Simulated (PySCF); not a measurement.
C₄H₉O₂, charge +1, singlet, geometry from GFN2-xTB. Base run: HF/STO-3G in PySCF.

Here is a job for PySCF.
```python
from pyscf import gto, scf

mol = gto.M(
    atom='''
C    -2.318434    0.284398    1.241964
C    -1.450109   -0.125255    0.075443
O    -0.054521   -0.210061    0.519669
C     1.075347   -0.014708   -0.639011
C     2.369255   -0.155195    0.000790
O     0.630971    0.157468   -1.689955
H    -2.238757   -0.427248    2.060315
H    -3.355387    0.305052    0.918656
H    -2.062861    1.281192    1.597726
H    -1.704092   -1.120883   -0.292526
H    -1.513858    0.589764   -0.750234
H     0.073174    0.409096    1.267859
H     2.382726   -0.999733    0.689822
H     3.127627   -0.296071   -0.769992
H     2.623483    0.744142    0.565550
''',
    basis='sto-3g',
    charge=1,
    spin=0,
    verbose=4,
)

mf = scf.RHF(mol)
mf.kernel()
mo_i, mo_e, stable_i, stable_e = mf.stability(internal=True, external=True, return_status=True, nroots=6, tol=1e-6)
print('internally stable:', stable_i, ' externally stable:', stable_e)
if not stable_e:
    umf = mf.to_uhf() if not hasattr(mf, 'xc') else mf.to_uks()
    umf.scf_summary = {}
    umf.kernel(umf.make_rdm1(mo_e, umf.mo_occ))
```

The bond that is stretched is that between atoms 13 and 5. A test that says stable can miss a lower solution.

Each row names what was changed in the base input (with any setting that the change needs).

```tsv
change	ΔE vs base (kcal/mol)	<S^2>	E after following the instability (Eh)	<S^2> there	HOMO-LUMO gap (eV)	stability test says
base	0.000	0.000	-	-	18.13	stable
bond × 1.25	26.92	0.000	-	-	17.93	stable
bond × 1.5	76.1	0.000	-302.23220	0.30	16.47	external instability
bond × 1.8	135.5	0.000	-302.18782	0.88	13.10	external instability
bond × 2.2	197.6	0.000	-302.17217	1.09	9.18	external instability
bond × 3.0	260.6	0.000	-302.16820	1.15	5.16	external instability
```

Where a bond breaks into two radicals, a solution with restricted orbitals usually stops being the lowest and lies too high; an unrestricted one lies lower at the price of spin contamination, which <S^2> shows.
